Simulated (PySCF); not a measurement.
Gas-phase reaction: 3 Ge2H6 + 2 C3H6 (propylene) + 3 H2 → 6 CH3GeH3

Method: PySCF energies plus ideal-gas RRHO corrections (1 bar). † marks an energy on the PBE0/def2-TZVP geometry and frequencies; other levels use their own. CCSD(T) freezes the core. 6-31G* has spherical d functions here. All species are closed-shell singlets. B3LYP is the form with VWN-RPA correlation. Ge: all electrons, no relativistic terms. CCSD(T) isn't extrapolated to the basis-set limit; its ΔH°(298 K) is -260.8 kJ in def2-SVP and -284.1 kJ in def2-TZVPP. The harmonic model lacks anharmonicity and excited electronic states, which grow with temperature; levels with a mode under 35 cm⁻¹ are left out. Internal rotation in Ge2H6, C3H6 (propylene), CH3GeH3 is treated as a harmonic vibration of one conformer, which makes the entropy rough.

```csv
level,"ΔE electronic, kJ","ΔH°(298 K), kJ","ΔS°(298 K), J/K","ΔG°(1200 K), kJ"
B3LYP/6-31G*,-296,-238,-205,34
B3LYP/def2-TZVP†,-301,-244,-204,26
CCSD(T)/def2-SVP†,-317,-261,-204,9
CCSD(T)/def2-TZVPP†,-341,-284,-204,-14
HF/6-31G*,-334,-274,-203,-3
PBE/def2-SVP,-313,-258,-207,15
PBE/def2-TZVP†,-304,-248,-204,23
```
ΔH° is lowest at CCSD(T)/def2-TZVPP† and highest at B3LYP/6-31G*. No reference value is set beside these.
